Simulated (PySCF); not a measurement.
Gas-phase reaction: Si(OH)₄ + H₂O₂ + SiO = Si₂O(OH)₆

Method: PySCF energies (xtb for GFN2) plus ideal-gas RRHO corrections (1 bar). S°(298 K) at PBE0/def2-TZVP differs from the NASA 1993 table for H₂O₂ (-8 J/mol/K); whether the harmonic model or the table's entry is off was not settled. † marks an energy on the PBE0/def2-TZVP geometry and frequencies; other levels use their own. MP2 and CCSD(T) freeze the core. All species are closed-shell singlets. No R ln 2 is added for the mirror-image form of H₂O₂, Si₂O(OH)₆. Si₂O(OH)₆: computed as isolated molecules; such fragments, hydroxides, amides, oligomers or adducts are transient or little studied in the gas. MP2 isn't extrapolated to the basis-set limit; its ΔH°(298 K) is -862.9 kJ in def2-SVP and -911.9 kJ in def2-TZVPP. CCSD(T) isn't extrapolated to the basis-set limit. The harmonic model lacks anharmonicity and excited electronic states, which grow with temperature; levels with a mode under 35 cm⁻¹ are left out. Internal rotation in Si(OH)₄, H₂O₂, Si₂O(OH)₆ is treated as a harmonic vibration of one conformer, which makes the entropy rough. Warning, large T1 diagnostic: SiO (CCSD(T)/def2-SVP†). Warning, point group unlike the PBE0 one: H₂O₂ (GFN2-xTB).

ΔH° and ΔS° at 298 K: BLYP/def2-TZVP† -776 kJ, -316 J/K; CCSD(T)/def2-SVP† -827 kJ, -316 J/K; GFN2-xTB -764 kJ, -308 J/K; M06-2X/def2-TZVP† -930 kJ, -316 J/K; MP2/def2-SVP† -863 kJ, -316 J/K.

Problem. With the heat capacities included, give log10 K (1 bar) at 500, 600, 1200, 1400, 2000 K from BLYP/def2-TZVP†, CCSD(T)/def2-SVP†, GFN2-xTB, M06-2X/def2-TZVP†, MP2/def2-SVP†.

Solution. 
| T (K) | BLYP/def2-TZVP† | CCSD(T)/def2-SVP† | GFN2-xTB | M06-2X/def2-TZVP† | MP2/def2-SVP† |
|---|---|---|---|---|---|
| 500 | 64.7 | 70.0 | 63.8 | 80.8 | 73.7 |
| 600 | 51.3 | 55.7 | 50.6 | 64.7 | 58.8 |
| 1200 | 18.0 | 20.2 | 18.0 | 24.7 | 21.8 |
| 1400 | 13.4 | 15.3 | 13.4 | 19.1 | 16.6 |
| 2000 | 5.1 | 6.4 | 5.3 | 9.1 | 7.4 |
